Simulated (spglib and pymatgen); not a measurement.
Space group P1 (No. 1); a = 5.157 Å, b = 6.056 Å, c = 6.072 Å, α = 109.16°, β = 114.42°, γ = 91.72°

```json
[
 {"atom": "Er", "site": "1a", "symmetry": "1", "x": "0.6419", "y": "0.7105", "z": "0.0935"},
 {"atom": "Cu", "site": "1a", "symmetry": "1", "x": "0.1222", "y": "0.1947", "z": "0.0839"},
 {"atom": "W", "site": "1a", "symmetry": "1", "x": "0.3812", "y": "0.0347", "z": "0.6014"},
 {"atom": "W", "site": "1a", "symmetry": "1", "x": "0.8811", "y": "0.3719", "z": "0.5785"},
 {"atom": "O", "site": "1a", "symmetry": "1", "x": "0.5987", "y": "0.0319", "z": "0.3946"},
 {"atom": "O", "site": "1a", "symmetry": "1", "x": "0.6566", "y": "0.3811", "z": "0.7800"},
 {"atom": "O", "site": "1a", "symmetry": "1", "x": "0.1648", "y": "0.1713", "z": "0.7897"},
 {"atom": "O", "site": "1a", "symmetry": "1", "x": "0.6589", "y": "0.4971", "z": "0.3457"},
 {"atom": "O", "site": "1a", "symmetry": "1", "x": "0.1593", "y": "0.6282", "z": "0.8341"},
 {"atom": "O", "site": "1a", "symmetry": "1", "x": "0.0850", "y": "0.2185", "z": "0.3812"},
 {"atom": "O", "site": "1a", "symmetry": "1", "x": "0.1229", "y": "0.7655", "z": "0.3499"},
 {"atom": "O", "site": "1a", "symmetry": "1", "x": "0.6221", "y": "0.9232", "z": "0.8421"}
]
```

Question: List the spots of the zero-order Laue zone for the beam along [110].

Answer: one of each Friedel pair, out to 0.78 1/Å (kinematic intensities, thin crystal, no double diffraction; above 0.5 % of the strongest):

```json
[
 {"hkl": "001", "g (1/Å)": "0.195", "d (Å)": "5.127", "I (%)": "9.0"},
 {"hkl": "1 -1 0", "g (1/Å)": "0.253", "d (Å)": "3.955", "I (%)": "2.6"},
 {"hkl": "1 -1 -1", "g (1/Å)": "0.300", "d (Å)": "3.333", "I (%)": "100"},
 {"hkl": "1 -1 1", "g (1/Å)": "0.338", "d (Å)": "2.963", "I (%)": "77"},
 {"hkl": "002", "g (1/Å)": "0.390", "d (Å)": "2.564", "I (%)": "25"},
 {"hkl": "1 -1 2", "g (1/Å)": "0.490", "d (Å)": "2.041", "I (%)": "1.4"},
 {"hkl": "2 -2 0", "g (1/Å)": "0.506", "d (Å)": "1.977", "I (%)": "27"},
 {"hkl": "2 -2 1", "g (1/Å)": "0.564", "d (Å)": "1.774", "I (%)": "0.7"},
 {"hkl": "2 -2 -2", "g (1/Å)": "0.600", "d (Å)": "1.666", "I (%)": "16"},
 {"hkl": "1 -1 -3", "g (1/Å)": "0.609", "d (Å)": "1.643", "I (%)": "22"},
 {"hkl": "1 -1 3", "g (1/Å)": "0.665", "d (Å)": "1.504", "I (%)": "39"},
 {"hkl": "2 -2 2", "g (1/Å)": "0.675", "d (Å)": "1.481", "I (%)": "22"},
 {"hkl": "2 -2 -3", "g (1/Å)": "0.726", "d (Å)": "1.378", "I (%)": "3.5"},
 {"hkl": "3 -3 0", "g (1/Å)": "0.759", "d (Å)": "1.318", "I (%)": "6.9"},
 {"hkl": "3 -3 -1", "g (1/Å)": "0.760", "d (Å)": "1.316", "I (%)": "1.2"},
 {"hkl": "004", "g (1/Å)": "0.780", "d (Å)": "1.282", "I (%)": "39"}
]
```

The structure is the DFT-relaxed one (GGA, GGA+U or r2SCAN) of Materials Project entry mp-1181578. (spglib and pymatgen; tolerance 0.01 Å.)
